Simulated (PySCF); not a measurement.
Gas-phase reaction: 3 Al(CH₃)₂NH₂ → 3 AlH₃.NH₃ + 2 C₃H₃ (propargyl)

Computed with PySCF and rigid-rotor harmonic-oscillator thermochemistry at 1 bar. † marks an energy on the PBE0/def2-TZVP geometry and frequencies. CCSD(T) freezes the core. Open shells (unrestricted): C₃H₃ (propargyl) (multiplicity 2); the rest are closed-shell singlets. B3LYP is the form with VWN-RPA correlation. Adducts (AlH₃.NH₃) have no counterpoise correction, and HF, PBE, BLYP, B3LYP and PBE0 lack dispersion. Al(CH₃)₂NH₂, AlH₃.NH₃: computed as isolated molecules; such fragments, hydroxides, amides, oligomers or adducts are transient or little studied in the gas. CCSD(T) isn't extrapolated to the basis-set limit. Warning, large T1 diagnostic: C₃H₃ (propargyl) (CCSD(T)/def2-SVP†). Warning, spin contamination: C₃H₃ (propargyl) (CCSD(T)/def2-SVP†, HF/def2-TZVP†).

```json
[
 {"level": "B3LYP/def2-TZVP†", "ΔH°(298 K), kJ": "…"},
 {"level": "CCSD(T)/def2-SVP†", "ΔH°(298 K), kJ": "898"},
 {"level": "HF/def2-TZVP†", "ΔH°(298 K), kJ": "785"},
 {"level": "M06-2X/def2-TZVP†", "ΔH°(298 K), kJ": "…"},
 {"level": "PBE/def2-TZVP†", "ΔH°(298 K), kJ": "988"},
 {"level": "PBE0/def2-QZVP†", "ΔH°(298 K), kJ": "…"},
 {"level": "PBE0/def2-SVP†", "ΔH°(298 K), kJ": "…"},
 {"level": "ωB97M-V/def2-TZVP†", "ΔH°(298 K), kJ": "1020"}
]
```

### Question
What belongs in the gaps?

### Answer

- B3LYP/def2-TZVP†, ΔH°(298 K), kJ: 947
- M06-2X/def2-TZVP†, ΔH°(298 K), kJ: 1074
- PBE0/def2-QZVP†, ΔH°(298 K), kJ: 1025
- PBE0/def2-SVP†, ΔH°(298 K), kJ: 982
